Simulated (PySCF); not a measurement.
Gas-phase reaction: 4 SnCl3 + 2 H ⇌ 3 SnCl4 + SnH2

Method: PySCF energies (xtb for GFN2) plus ideal-gas RRHO corrections (1 bar). † marks an energy on the PBE0/def2-TZVP geometry and frequencies; other levels use their own. CCSD(T) freezes the core. Open shells (unrestricted): SnCl3 (multiplicity 2), H (multiplicity 2); the rest are closed-shell singlets. GFN2 has no spin-polarisation term. B3LYP is the form with VWN-RPA correlation. Sn: scalar-relativistic def2 core potential, no spin-orbit coupling. SnCl3, SnH2: computed as isolated molecules; such fragments, hydroxides, amides, oligomers or adducts are transient or little studied in the gas. CCSD(T) isn't extrapolated to the basis-set limit. The harmonic model lacks anharmonicity and excited electronic states, which grow with temperature; levels with a mode under 35 cm⁻¹ are left out. Soft modes under 120 cm⁻¹ make the harmonic entropy rough for SnCl3, SnCl4.

```csv
level,"ΔE electronic, kJ","ΔH°(298 K), kJ","ΔS°(298 K), J/K","ΔG°(2000 K), kJ"
B3LYP/def2-TZVP†,-559,-536,-301,82
CCSD(T)/def2-SVP†,-643,-621,-301,-2
GFN2-xTB,-388,-370,-306,253
HF/def2-TZVP†,-454,-432,-301,187
PBE/def2-SVP,-517,-495,-306,131
PBE0/def2-TZVP,-569,-547,-301,71
ωB97M-V/def2-TZVP†,-629,-607,-301,12
ωB97X-V/def2-TZVP†,-646,-624,-301,-6
```
ΔH° is lowest at ωB97X-V/def2-TZVP† and highest at GFN2-xTB. No reference value is set beside these.
